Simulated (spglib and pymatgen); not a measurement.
Space group P4₂/mnm (No. 136); a = 5.866 Å, b = 5.866 Å, c = 8.571 Å, α = 90.00°, β = 90.00°, γ = 90.00°

```json
[
 {"atom": "Rb", "site": "4d", "symmetry": "-4..", "x": "0.0000", "y": "0.5000", "z": "0.2500"},
 {"atom": "H", "site": "4e", "symmetry": "2.mm", "x": "0.0000", "y": "0.0000", "z": "0.1922"},
 {"atom": "H", "site": "4f", "symmetry": "m.2m", "x": "0.1988", "y": "0.1988", "z": "0.0000"},
 {"atom": "Pd", "site": "2a", "symmetry": "m.mm", "x": "0.0000", "y": "0.0000", "z": "0.0000"}
]
```

In the conventional cell, repeated periodically, the H atom at (0.1988, 0.1988, 0.0000) of the first cell is removed; no atom relaxes.

Question: Which space group has the crystal after this change?

Answer: Orthorhombic, point group mm2 (order 4, from 16), Pearson symbol oS26. Geometry alone; nothing is said of energy. Sites in one of the equivalent settings:

Space group Amm2 (No. 38); a = 8.5709 Å, b = 8.2961 Å, c = 8.2961 Å, α = 90.00°, β = 90.00°, γ = 90.00°

| atom | site | symmetry | x | y | z |
|---|---|---|---|---|---|
| Rb | 8f | 1 | 0.2500 | 0.2500 | 0.2500 |
| H | 4c | .m. | 0.3078 | 0.0000 | 0.5000 |
| H | 4c | .m. | 0.1922 | 0.0000 | 0.0000 |
| H | 4e | m.. | 0.5000 | 0.1988 | 0.5000 |
| H | 2a | mm2 | 0.0000 | 0.0000 | 0.8012 |
| Pd | 2b | mm2 | 0.5000 | 0.0000 | 0.5000 |
| Pd | 2a | mm2 | 0.0000 | 0.0000 | 0.0000 |

Coordinates from mp-644494 of the Materials Project (computed, not measured). Analysis: spglib and pymatgen, 0.01 Å.
